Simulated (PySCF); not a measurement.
Gas-phase reaction: 2 C₃H₄ (cyclic) + 3 CHClF₂ ⇌ 2 CHF + 3 CH₂CHF + CCl₃F

Method: PySCF energies plus ideal-gas RRHO corrections (1 bar). † marks an energy on the PBE0/def2-TZVP geometry and frequencies. MP2 freezes the core. All species are closed-shell singlets. CHF: computed as isolated molecules; such fragments, hydroxides, amides, oligomers or adducts are transient or little studied in the gas. MP2 isn't extrapolated to the basis-set limit.

MP2/def2-SVP† gives ΔH°(298 K) = 556 kJ.

What do BLYP/def2-TZVP†, r2SCAN/def2-TZVP†, LDA/def2-TZVP† give?

BLYP/def2-TZVP†: 408 kJ; r2SCAN/def2-TZVP†: 512 kJ; LDA/def2-TZVP†: 599 kJ. For scale, ΔH°(298 K) is 556 kJ at this level, 466 kJ at ωB97M-V/def2-TZVP†, and runs from 389 to 599 kJ over the 20 levels computed.
